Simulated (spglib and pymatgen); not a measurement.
Ti₆Al₁₆Pt₇: cubic, a = 12.1531 Å, b = 12.1531 Å, c = 12.1531 Å, α = 90.00°, β = 90.00°, γ = 90.00°.

Q: Compute d for (310) and (232) and their interplanar angle.

A: d(310) = 3.843 Å, d(232) = 2.948 Å, angle between normals 46.3°; both lie in the zone [2 -6 7].

Q: Compute d for (3 -1 2) and (-1 3 -1) and their interplanar angle.

A: d(3 -1 2) = 3.248 Å, d(-1 3 -1) = 3.664 Å, angle between normals 130.1°; both lie in the zone [-5 1 8].

Q: Compute d for (3 0 -2) and (1 2 -1) and their interplanar angle.

A: d(3 0 -2) = 3.371 Å, d(1 2 -1) = 4.961 Å, angle between normals 55.5°; both lie in the zone [416].

The structure is the DFT-relaxed one (GGA, GGA+U or r2SCAN) of Materials Project entry mp-978976. Analysis: spglib and pymatgen, 0.01 Å.
